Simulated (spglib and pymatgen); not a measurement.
# Mg2GaB2Ir5: one structure

This cell was written in a non-standard basis with a shifted origin.

```yaml
crystal:
  lattice:
    - [0.00000, 9.49383, 2.94113]
    - [9.49383, -9.49383, -2.94113]
    - [9.49383, 0.00000, -2.94113]
  atoms:
    - { symbol: B, position: [0.92935, 0.89085, 0.81630] }
    - { symbol: B, position: [0.18305, 0.39825, 0.56260] }
    - { symbol: B, position: [0.42935, 0.14455, 0.06260] }
    - { symbol: B, position: [0.68305, 0.14455, 0.31630] }
    - { symbol: Ga, position: [0.05620, 0.64455, 0.18945] }
    - { symbol: Ga, position: [0.55620, 0.64455, 0.68945] }
    - { symbol: Ir, position: [0.98427, 0.85778, 0.40429] }
    - { symbol: Ir, position: [0.12813, 0.43132, 0.97461] }
    - { symbol: Ir, position: [0.48427, 0.28746, 0.47461] }
    - { symbol: Ir, position: [0.27104, 0.28746, 0.26138] }
    - { symbol: Ir, position: [0.55620, 0.64455, 0.18945] }
    - { symbol: Ir, position: [0.62813, 0.00164, 0.90429] }
    - { symbol: Ir, position: [0.84136, 0.00164, 0.11752] }
    - { symbol: Ir, position: [0.05620, 0.64455, 0.68945] }
    - { symbol: Ir, position: [0.34136, 0.85778, 0.76138] }
    - { symbol: Ir, position: [0.77104, 0.43132, 0.61752] }
    - { symbol: Mg, position: [0.73132, 0.49479, 0.01433] }
    - { symbol: Mg, position: [0.23132, 0.14455, 0.86457] }
    - { symbol: Mg, position: [0.88108, 0.14455, 0.51433] }
    - { symbol: Mg, position: [0.38108, 0.79431, 0.36457] }
```

### Question
What is the symmetry of this crystal? Give space group, standard cell and sites.

### Answer
Tetragonal, point group 4/mmm, Pearson symbol tP20; the primitive cell holds 20 atoms. Sites, in one of the equivalent choices of origin:

Space group P4/mbm (No. 127); a = b = 9.494 Å, c = 2.941 Å, α = β = γ = 90.00°

```csv
atom,site,symmetry,x,y,z
Mg,4g,m.2m,0.3249,0.1751,0.0000
Ga,2a,4/m..,0.0000,0.0000,0.0000
B,4g,m.2m,0.1269,0.3731,0.0000
Ir,2c,m.mm,0.0000,0.5000,0.5000
Ir,8j,m..,0.0719,0.2148,0.5000
```

The structure is the DFT-relaxed one (GGA, GGA+U or r2SCAN) of Materials Project entry mp-1189749. Analysis: spglib and pymatgen, 0.01 Å.
